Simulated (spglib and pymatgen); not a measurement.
**Pt$_{3}$Rh in Pm-3m**

Space group Pm-3m (No. 221); a = 3.910 Å, b = 3.910 Å, c = 3.910 Å, α = 90.00°, β = 90.00°, γ = 90.00°

```tsv
atom	site	symmetry	x	y	z
Rh	1b	m-3m	0.5000	0.5000	0.5000
Pt	3d	4/mm.m	0.0000	0.0000	0.5000
```

All Rh atoms are moved by 0.15 Å along [010], the rest is kept.

Q: Give the symmetry of the changed crystal and its independent sites.

A: Tetragonal, point group 4mm (order 8, from 48), Pearson symbol tP4. (No energy is implied.) Sites in one of the equivalent settings:

Space group P4mm (No. 99); a = b = c = 3.910 Å, α = β = γ = 90.00°

```
atom  site  symmetry       x       y       z
----  ----  --------  ------  ------  ------
Rh      1b       4mm  0.5000  0.5000  0.5384
Pt      2c      2mm.  0.0000  0.5000  0.0000
Pt      1a       4mm  0.0000  0.0000  0.5000
```

Structure: Materials Project mp-974395, relaxed with DFT. By spglib and pymatgen, symprec 0.01 Å.
